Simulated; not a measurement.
Species: C4H5O2, charge -1, multiplicity 1. It need not be the lowest isomer of its formula. Whether it binds its extra electron was not tested at this geometry. SMILES: [CH2-]C(=O)C(C)=O
Geometry from a B3LYP-D3(BJ)/def2-TZVP optimisation:
```
C
O 1 1.2214
C 1 1.5206 2 119.80
H 3 1.0906 1 109.57 2 0.00
H 3 1.0913 4 111.23 1 121.39
H 3 1.0913 4 111.23 5 117.22
C 1 1.5353 2 126.11 3 180.00
O 7 1.2737 1 115.33 2 -180.00
C 7 1.3757 8 129.45 1 180.00
H 9 1.0804 7 120.46 8 -180.00
H 9 1.0838 10 119.40 7 -180.00
```
Charge -1, spin multiplicity 1.

Parts of the frozen-core correlation energy in cc-pVDZ (hartree). Frozen orbitals: 6; correlated occupied orbitals by spin: 17 and 17; virtual: 86 and 86. No spin-orbit coupling. No relativistic terms. The restricted reference is unstable.

```csv
term,value
reference (HF),-304.10474
MP2 opposite-spin,…
MP2 same-spin,-0.23736
CCSD correlation,…
(T),…
T1 diagnostic,0.017
largest doubles amplitude,0.058
```

What belongs in the gaps?


- MP2 opposite-spin, value: -0.66980
- CCSD correlation, value: -0.94381
- (T), value: -0.03404
